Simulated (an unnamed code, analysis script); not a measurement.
## FeO (Wuestite): exchange couplings from spin spirals, by hand

Solve by hand for the leading couplings of FeO (Wuestite) from a few spiral energies, and test them on the rest.

Program: the unnamed code. Level of theory: LDA, PAW (library files). Results are calculated unless marked as measured.

The database entry behind the starting cell differs from later determinations by our own check (inexact against later determinations), so it need not match the best structure at ambient conditions.

## Step 1: The starting structure

The structure is cubic, space group Fm-3m (No. 225). Conventional cell: a = 4.311 Å, b = 4.311 Å, c = 4.311 Å, α = 90.00°, β = 90.00°, γ = 90.00°. Fe has 6 O at 2.16 Å nearest. O has 6 Fe at 2.16 Å nearest. Farther neighbours and most contacts between anions are not listed.

## Step 2: One of the runs

File input.yaml:

```yaml
crystal:
  lattice:
    - [0.0, 2.1554, 2.1554]
    - [2.1554, 0.0, 2.1554]
    - [2.1554, 2.1554, 0.0]
  atoms:
    - { symbol: Fe, position: [0.0, 0.0, 0.0], spin: 3.41, spin_axis: [1.0, 0.0, 0.0] }
    - { symbol: O, position: [0.5, 0.5, 0.5] }
kpoints:
  mp_grid: { grid: [16, 16, 16] }
hamiltonian:
  xc: lda
scf:
  occupations: { method: fermi_dirac, width: 0.1 }
  max_iter: 120
  convergence: { dr2_threshold: 1.0e-08 }
basis:
  ecutwfc: 420.0
magnetization:
  noncollinear: true
  spin_spiral: { q: [0.625, 0.25, 0.625] }
checkpoint:
  read: start
```

Run with:

```bash
$ dft run input.yaml --threads 1 --pin off --max-ram 2048MiB --backend cpu --events-out ev --progress --plain --runs-dir out
```

Numbers of over 12 decimals in the logs are rounded to 6 here.

Log:

```text
Warning: checkpoint.read: spin treatment differs: saved collinear, current noncollinear; the saved charge density seeds this run and the saved magnetisation is carried along the axis that this deck's starting moments share; the saved density holds an absolute magnetisation of 4.0e0 μB; saved orbitals and DFT+U occupations are not carried; the saved PAW projector densities are carried along that axis
[...]
E_nonlocal   = 284.566526
  E_hartree    = 1057.851718
  E_xc         = -185.535538
  E_vxc        = -239.479780  (∫ρ·V_xc dr)
  E_paw        = -1457.023992  (= ΣΔE_a)
  E_vpaw       = -341.304356  (= ΣTr[D̂ρ^β])
  E_aug_tail   = 0.003395  (compensation charges beyond the density's cutoff)
  E_ewald      = -2585.456612
  E_core_change = 0.498457  (= ΣΔE_core)
  E_smearing   = -0.090022  (= −TS)
  E_closure    = 0.000000  (closes the sum)
  Σ components = -4974.038436   (vs F -4974.038436, Δ=0.00e0)
[key lines of the parts left out:]
SCF converged after 9 iterations
Magnetization: |M| = 3.0961 μB,  M = (+3.0961, -0.0000, +0.0000) μB
Free energy (F): -4974.038436 eV
Fermi energy:    14.210534 eV
```

It took 3.8 min on 1 thread of Arm Neoverse V2, shared host; peak memory 1.4 GiB.

## Step 3: The energies

All runs are this input with another q; energies count from q = 0, for the one Fe atom of the cell, with the moments at 90° to the axis. The moment in the atom's sphere stays within 5 % of 3.41 μB.

| q (reciprocal lattice) | E(q) − E(0) (meV) |
| --- | --- |
| (0.125, 0, 0.125) | -5.99 |
| (0.25, 0, 0.25) | 34.60 |
| (0.375, 0, 0.375) | 143.66 |
| (0.5, 0, 0.5) | 211.31 |
| (0.625, 0.25, 0.625) | 147.94 |
| (0.5, 0.25, 0.75) | 151.16 |
| (0.25, 0.25, 0.5) | 39.95 |
| (0.25, 0.25, 0.375) | 1.18 |
| (0.125, 0.125, 0.25) | ? |

Wanted: the energy at q = (0.125, 0.125, 0.25).

## Step 4: The model

With E = −Σ J_ij e_i·e_j over ordered pairs of unit vectors, a spiral of cone angle θ has e_i·e_j = cos²θ + sin²θ cos(2π q·n) for atoms a lattice vector n apart. So E(q) − E(0) = sin²θ Σ_shells J_s c_s(q), with c_s(q) = Σ_n [1 − cos(2π q·n)] over the vectors of shell s; here sin²θ = 1.

The nearest 2 shells of Fe: 12 atoms at 3.05 Å and 6 atoms at 4.31 Å.

| q | c_1 | c_2 |
| --- | --- | --- |
| (0.125, 0, 0.125) | 2.343 | 2 |
| (0.25, 0, 0.25) | 8 | 4 |
| (0.375, 0, 0.375) | 13.657 | 2 |
| (0.5, 0, 0.5) | 16 | 0 |
| (0.625, 0.25, 0.625) | 15.657 | 4 |
| (0.5, 0.25, 0.75) | 16 | 4 |
| (0.25, 0.25, 0.5) | 12 | 8 |
| (0.25, 0.25, 0.375) | 8.586 | 7.414 |
| (0.125, 0.125, 0.25) | 4.343 | 4 |

## Step 5: Solving for the couplings

2 wavevectors fix 2 couplings:

- 16 J_1 + 4 J_2 = 151.16 meV, at q = (0.5, 0.25, 0.75)
- 12 J_1 + 8 J_2 = 39.95 meV, at q = (0.25, 0.25, 0.5)

The solution is J_1 = 13.1 meV and J_2 = -14.7 meV. The other points test it:

| q | from the model (meV) | computed (meV) |
| --- | --- | --- |
| (0.125, 0, 0.125) | 1.37 | -5.99 |
| (0.25, 0, 0.25) | 46.21 | 34.60 |
| (0.375, 0, 0.375) | 149.79 | 143.66 |
| (0.5, 0, 0.5) | 209.90 | 211.31 |
| (0.625, 0.25, 0.625) | 146.66 | 147.94 |
| (0.25, 0.25, 0.375) | 3.76 | 1.18 |

At the withheld point, 4.343 × (13.1) + 4 × (-14.7) = -1.76 meV.

## Step 6: An ordering temperature

In mean field, classical unit spins order at k_BT = (2/3) J(q*), where J(q) = J(0) − Σ J_s c_s(q) and q* makes it largest. Here J(0) = 12 × (13.1) + 6 × (-14.7) = 69.3 meV. On a grid of twelfths the sum Σ J_s c_s is lowest, -18.8 meV, at q* = (0, 0, 0.5) (or a point equivalent to it), so J(q*) = 88.10 meV. T = 2 × 88.10 / (3 × 0.08617) = 682 K.

## Step 7: Summary of results

```yaml
predicted_at_the_withheld_point: -1.76 meV
computed_there: -10.8 meV
j_1: 13.1 meV
j_2: -14.7 meV
mean_field_temperature_by_hand: 682 K
```

The model predicts -1.76 meV at the withheld point, and the run gave -10.8 meV, a miss of 4.0 % of the energy range. The points that fix the couplings were chosen among well-conditioned sets, weighing the miss at the visible test points against simple coefficients; there 2 shells miss by up to 12 meV, 5.2 % of the range. That is too much: this solution does not describe the spirals, and its couplings and temperature are no more than a scale. No spiral was computed at q*, so the order and the temperature extrapolate the model. A least-squares fit of 5 shells to the points with a result, r.m.s. miss 0.60 meV, gives J_1 = 14.0 and J_2 = -13.0 meV and 652 K. Mean field leaves out fluctuations and runs high. No spin–orbit coupling is included. Without a U, semilocal functionals delocalise the d or f electrons of such compounds, which shrinks moments, overestimates superexchange, narrows or closes the gap and can change the order. Energies are free energies at a smearing of 0.1 eV, and with partly filled levels differences shift, at times strongly, as the smearing goes to zero.

[Logs and program files are shortened in this print: banners, set-up blocks, solver, clock and traceback lines can be left out without a mark of their own.]

[Logs are printed without paths, hosts, clocks, repeated set-up lines and the standing remarks that a program may print on its own settings, such as how far it seeks lower states.]

[Hosts, paths, dates, database ids (printed as entryN), source tags and the programs' standing remarks are cut or masked in the printed files.]
